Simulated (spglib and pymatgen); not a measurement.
Space group Pm-3m (No. 221); a = 4.071 Å, b = 4.071 Å, c = 4.071 Å, α = 90.00°, β = 90.00°, γ = 90.00°

```csv
atom,site,symmetry,x,y,z
Pd,1a,m-3m,0.0000,0.0000,0.0000
Au,3c,4/mm.m,0.0000,0.5000,0.5000
```

In the conventional cell, repeated periodically, the Au atom at (0.0000, 0.5000, 0.5000) of the first cell is removed; no atom relaxes.

Question: What space group results, and how do the sites split?

Answer: Tetragonal, point group 4/mmm (order 16, from 48), Pearson symbol tP3. Sites in one of the equivalent settings:

Space group P4/mmm (No. 123); a = b = c = 4.071 Å, α = β = γ = 90.00°

```tsv
atom	site	symmetry	x	y	z
Pd	1a	4/mmm	0.0000	0.0000	0.0000
Au	2e	mmm.	0.0000	0.5000	0.5000
```

Structure: Materials Project mp-973834, relaxed with DFT. Worked out with spglib and pymatgen to 0.01 Å.
